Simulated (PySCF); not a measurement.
A structure optimised at PBE-D3(BJ)/def2-TZVPD, used in a PySCF frequency run:

```xyz
2

Be     0.0000     0.0000    -0.9208
F      0.0000     0.0000     0.4092
```
Charge +1, spin multiplicity 1.

Write its SMILES, formula and point group.

[Be+][F], BeF, C∞v

What are its rotational constants (standard atomic weights)?

46.740 GHz (linear rotor, B only)
